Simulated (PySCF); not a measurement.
Gas-phase reaction: 2 H + 2 InCl → InHCl₂ + InH

Energies from PySCF (xtb for GFN2), thermal terms from the rigid-rotor harmonic-oscillator model, ideal gas at 1 bar. † marks an energy on the PBE0/def2-TZVP geometry and frequencies; other levels use their own. MP2 and CCSD(T) freeze the core. Open shells (unrestricted): H (multiplicity 2); the rest are closed-shell singlets. GFN2 has no spin-polarisation term. In: scalar-relativistic def2 core potential, no spin-orbit coupling. InHCl₂, InH: computed as isolated molecules; such fragments, hydroxides, amides, oligomers or adducts are transient or little studied in the gas. MP2 isn't extrapolated to the basis-set limit. CCSD(T) isn't extrapolated to the basis-set limit.

```
level                ΔH°(298 K), kJ
-------------------  --------------
BLYP/def2-TZVP†                -235
CCSD(T)/def2-TZVPP†             ___
GFN2-xTB                       -305
MP2/def2-SVP†                   ___
MP2/def2-TZVPP†                -241
PBE/def2-SVP                    ___
PBE/def2-TZVP†                 -244
ωB97M-V/def2-TZVP†             -286
ωB97X-V/def2-TZVP†              ___
```

Some entries are withheld; supply them.


- CCSD(T)/def2-TZVPP†, ΔH°(298 K), kJ: -281
- MP2/def2-SVP†, ΔH°(298 K), kJ: -260
- PBE/def2-SVP, ΔH°(298 K), kJ: -243
- ωB97X-V/def2-TZVP†, ΔH°(298 K), kJ: -291
